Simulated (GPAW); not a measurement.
## A worked fit of the energy against the mesh, with one run withheld: CdS (P3m1, 4 atoms in the cell)

```yaml
crystal:
  lattice:
    - [2.07621, -3.59610, 0.00000]
    - [2.07621, 3.59610, 0.00000]
    - [0.00000, 0.00000, 6.74016]
  atoms:
    - { symbol: Cd, position: [0.66667, 0.33333, 0.50742] }
    - { symbol: Cd, position: [0.33333, 0.66667, 0.00000] }
    - { symbol: S, position: [0.66667, 0.33333, 0.87700] }
    - { symbol: S, position: [0.33333, 0.66667, 0.37700] }
```

Level of theory: PBEsol, GPAW PAW datasets PBEsol (made by gpaw-setup) (plane waves; GPAW).

Base settings: mode = pw; ecut = 550 eV; xc = PBEsol; kpts = 3 3 2; mesh shift (steps) = 0 0 0; occupations.name = fermi-dirac; occupations.width = 0.02 eV; nbands = -8; convergence.density = 1e-05 e/electron; convergence.bands = -6.

The last step of the ladder, which sets the zero, is kpts = 15 15 8.

The starting cell has typed, rounded lattice constants, without a prior relaxation at this level. Its lattice was rescaled by up to half a per cent. One atom was moved a little off its site on purpose.

In a gapped crystal the sum over the mesh converges exponentially with the size of the supercell that the mesh stands for: ln(ΔF) = a + b·N.

```
kpts   divisions along the first axis  F less the last step's (meV/atom)  ln of it
-----  ------------------------------  ---------------------------------  --------
2 2 2                               2                             234.91     5.459
3 3 2                               3                              41.82     3.733
4 4 2                               4                                  ?         ?
4 4 3                               4                               9.17     2.216
5 5 3                               5                               2.70     0.993
```

Q: Fit the line to the 4 rows given and predict the withheld one.

A: Means: x̄ = 3.5000, ȳ = 3.1003. Σ(x − x̄)(y − ȳ) = -7.457 and Σ(x − x̄)² = 5.000, so b = -1.492 and a = ȳ − b·x̄ = 8.3223; each further division cuts the miss by a factor of 4.4. The largest residual of the fitted rows is 0.14. At x = 4 the line gives 2.354, that is 10.5 meV/atom. The run gave 9.47 meV/atom, a miss of 1.03 meV/atom (11 %). The table is a window of a longer ladder. The rows were chosen because the form fits them, the withheld one included, so this shows the method and is no test of the form.

Left out of this page: 8 runs of the series outside the window shown, repeating another row's setting, or not comparable.
